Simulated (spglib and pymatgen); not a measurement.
## LaCuNi$_{4}$ structure problem

Input:

```
CELL_PARAMETERS angstrom
      4.99236     0.00000     0.00000
     -2.49618     4.32351     0.00000
      0.00000     0.00000     3.93972
ATOMIC_POSITIONS crystal
  La 0.66667 0.33333 0.00000
  Cu 0.00000 0.00000 0.00000
  Ni 0.33333 0.66667 0.00000
  Ni 0.66472 0.83236 0.50000
  Ni 0.16764 0.33528 0.50000
  Ni 0.16764 0.83236 0.50000
```

### Question
Reduce this cell to its standard setting and name the space group.

### Answer
Hexagonal, point group -6m2, Pearson symbol hP6; the primitive cell holds 6 atoms. Sites, in one of the equivalent choices of origin:

Space group P-6m2 (No. 187); a = b = 4.992 Å, c = 3.940 Å, α = β = 90.00°, γ = 120.00°

```
atom  site  symmetry       x       y       z
----  ----  --------  ------  ------  ------
La      1e      -6m2  0.6667  0.3333  0.0000
Cu      1a      -6m2  0.0000  0.0000  0.0000
Ni      1c      -6m2  0.3333  0.6667  0.0000
Ni      3k       mm2  0.1676  0.3353  0.5000
```

Structure: Materials Project mp-1222960, relaxed with DFT. By spglib and pymatgen, symprec 0.01 Å.
